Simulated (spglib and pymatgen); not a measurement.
Ca: orthorhombic, a = 3.9121 Å, b = 6.8654 Å, c = 6.4802 Å, α = 90.00°, β = 90.00°, γ = 90.00°.

Q: Give the spacings of the planes (-1 1 1) and (210) and the angle between them.

A: d(-1 1 1) = 3.010 Å, d(210) = 1.881 Å, angle between normals 128.3°; both lie in the zone [-1 2 -3].

Q: Give the spacings of the planes (3 0 -2) and (-2 2 1) and the angle between them.

A: d(3 0 -2) = 1.210 Å, d(-2 2 1) = 1.644 Å, angle between normals 151.0°; both lie in the zone [416].

Q: Compute d for (232) and (203) and their interplanar angle.

A: d(232) = 1.351 Å, d(203) = 1.450 Å, angle between normals 37.6°; both lie in the zone [9 -2 -6].

The structure is the DFT-relaxed one (GGA, GGA+U or r2SCAN) of Materials Project entry mp-1064227. Worked out with spglib and pymatgen to 0.01 Å.
